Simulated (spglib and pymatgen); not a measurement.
Space group Imm2 (No. 44); a = 3.9346 Å, b = 15.6135 Å, c = 9.6380 Å, α = 90.00°, β = 90.00°, γ = 90.00°

```
atom  site  symmetry       x       y       z
----  ----  --------  ------  ------  ------
Er      4d       m..  0.0000  0.1292  0.5848
Er      4d       m..  0.0000  0.3168  0.3769
Er      4d       m..  0.5000  0.1434  0.2339
Er      2a       mm2  0.0000  0.0000  0.9997
Te      2b       mm2  0.0000  0.5000  0.2367
Te      2a       mm2  0.0000  0.0000  0.3378
Pd      4d       m..  0.0000  0.2374  0.0718
```

Expand the sites to the full conventional cell.

22 atoms, in fractional coordinates:

```csv
atom,x,y,z
Er,0.0000,0.1292,0.5848
Er,0.0000,0.8708,0.5848
Er,0.5000,0.3708,0.0848
Er,0.5000,0.6292,0.0848
Er,0.0000,0.3168,0.3769
Er,0.0000,0.6832,0.3769
Er,0.5000,0.1832,0.8769
Er,0.5000,0.8168,0.8769
Er,0.0000,0.3566,0.7339
Er,0.0000,0.6434,0.7339
Er,0.5000,0.1434,0.2339
Er,0.5000,0.8566,0.2339
Er,0.0000,0.0000,0.9997
Er,0.5000,0.5000,0.4997
Te,0.0000,0.5000,0.2367
Te,0.5000,0.0000,0.7367
Te,0.0000,0.0000,0.3378
Te,0.5000,0.5000,0.8378
Pd,0.0000,0.2374,0.0718
Pd,0.0000,0.7626,0.0718
Pd,0.5000,0.2626,0.5718
Pd,0.5000,0.7374,0.5718
```

Structure: Materials Project mp-1205487, relaxed with DFT. Analysis: spglib and pymatgen, 0.01 Å.
